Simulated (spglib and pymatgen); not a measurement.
# Dy₃Ga₉Pd₂ structure problem

This cell was written in a non-standard basis with a shifted origin.

```
CELL_PARAMETERS angstrom
      3.61821     3.85281    -6.25352
      3.42132    -8.00378     5.74697
     -9.48433    -8.85403     9.01370
ATOMIC_POSITIONS crystal
  Dy 0.26162 0.56070 0.12190
  Dy 0.86326 0.86152 0.12190
  Dy 0.46490 0.16234 0.12190
  Ga 0.86326 0.36152 0.62190
  Ga 0.02146 0.44062 0.83943
  Ga 0.81874 0.83926 0.75543
  Ga 0.44190 0.15084 0.75543
  Ga 0.57518 0.71748 0.83943
  Ga 0.28462 0.57220 0.48837
  Ga 0.90778 0.88378 0.48837
  Ga 0.15134 0.00556 0.40437
  Ga 0.70506 0.28242 0.40437
  Pd 0.49662 0.17820 0.93858
  Pd 0.22990 0.54484 0.30522
```

Task: Determine the space group and list the independent atoms.

Result: Orthorhombic, point group mmm, Pearson symbol oI28; the primitive cell holds 14 atoms. Sites, in one of the equivalent choices of origin:

Space group Immm (No. 71); a = 4.310 Å, b = 9.498 Å, c = 12.624 Å, α = β = γ = 90.00°

```json
[
 {"atom": "Dy", "site": "2c", "symmetry": "mmm", "x": "0.0000", "y": "0.0000", "z": "0.5000"},
 {"atom": "Dy", "site": "4i", "symmetry": "mm2", "x": "0.0000", "y": "0.0000", "z": "0.1992"},
 {"atom": "Ga", "site": "8l", "symmetry": "m..", "x": "0.0000", "y": "0.2825", "z": "0.3616"},
 {"atom": "Ga", "site": "8l", "symmetry": "m..", "x": "0.0000", "y": "0.3665", "z": "0.1558"},
 {"atom": "Ga", "site": "2b", "symmetry": "mmm", "x": "0.5000", "y": "0.0000", "z": "0.0000"},
 {"atom": "Pd", "site": "4g", "symmetry": "m2m", "x": "0.0000", "y": "0.1833", "z": "0.0000"}
]
```

Coordinates from mp-1104013 of the Materials Project (computed, not measured). Worked out with spglib and pymatgen to 0.01 Å.
